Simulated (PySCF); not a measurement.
Gas-phase reaction: GeHCl₃ ⇌ GeCl₃ + H

Computed with PySCF (xtb for GFN2) and rigid-rotor harmonic-oscillator thermochemistry at 1 bar. † marks an energy on the PBE0/def2-TZVP geometry and frequencies; other levels use their own. MP2 freezes the core. Open shells (unrestricted): GeCl₃ (multiplicity 2), H (multiplicity 2); the rest are closed-shell singlets. GFN2 has no spin-polarisation term. Ge: all electrons, no relativistic terms. GeCl₃: computed as isolated molecules; such fragments, hydroxides, amides, oligomers or adducts are transient or little studied in the gas. MP2 isn't extrapolated to the basis-set limit; its ΔH°(298 K) is 326.5 kJ in def2-SVP and 336.2 kJ in def2-TZVPP. The harmonic model lacks anharmonicity and excited electronic states, which grow with temperature; levels with a mode under 35 cm⁻¹ are left out.

ΔH° and ΔS° at 298 K: GFN2-xTB 317 kJ, 124 J/K; MP2/def2-SVP† 327 kJ, 121 J/K; MP2/def2-TZVPP† 336 kJ, 121 J/K; PBE/def2-TZVP† 305 kJ, 121 J/K.

### Question
With the heat capacities included, give log10 K (1 bar) at 800, 1000, 1200, 1800, 2500 K from GFN2-xTB, MP2/def2-SVP†, MP2/def2-TZVPP†, PBE/def2-TZVP†.

### Answer
```tsv
T (K)	GFN2-xTB	MP2/def2-SVP†	MP2/def2-TZVPP†	PBE/def2-TZVP†
800	-14.0	-14.8	-15.4	-13.4
1000	-9.8	-10.5	-11.0	-9.3
1200	-7.0	-7.6	-8.0	-6.6
1800	-2.4	-2.8	-3.1	-2.2
2500	0.2	-0.1	-0.3	0.4
```
